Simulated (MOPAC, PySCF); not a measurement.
HBr$_{3}$Ge, SMILES `[Br][GeH]([Br])[Br]`, neutral singlet in the gas phase. 

Z-matrix (Å, degrees):
```
Ge
H 1 1.5333
Br 1 2.3103 2 109.70
Br 1 2.3103 2 109.70 3 -120.00
Br 1 2.3103 2 109.70 4 -120.00
```
Charge 0, multiplicity 1.

All levels are single points at this geometry (B3LYP-D3(BJ)/def2-SVP); Pople sets use spherical d functions. Orbital energies aren't observables, and empty levels follow the basis.

```tsv
level	HOMO (eV)	LUMO (eV)	gap (eV)	dipole (D)	vertical IE, Delta-SCF (eV)
ωB97X-D3(BJ)/def2-TZVP in PySCF	-11.03	-0.27	10.76	1.24	–
B3LYP/6-311+G** (LANL2DZ on Br, Ge) in PySCF	-8.49	-2.80	5.69	1.78	–
PBE/6-31G* in PySCF	-7.27	-3.19	4.08	1.27	9.94
SVWN5/6-31G* in PySCF	-7.40	-3.44	3.96	1.34	10.11
HF/3-21G in PySCF	-11.51	1.41	12.92	1.93	–
HF/6-31G* in PySCF	-11.57	1.28	12.85	1.59	11.37
AM1 in MOPAC	-11.52	-2.61	8.92	1.80	–
PM3 in MOPAC	-11.84	-2.96	8.88	2.19	–
PM7 in MOPAC	-10.43	-1.87	8.55	2.79	–
```
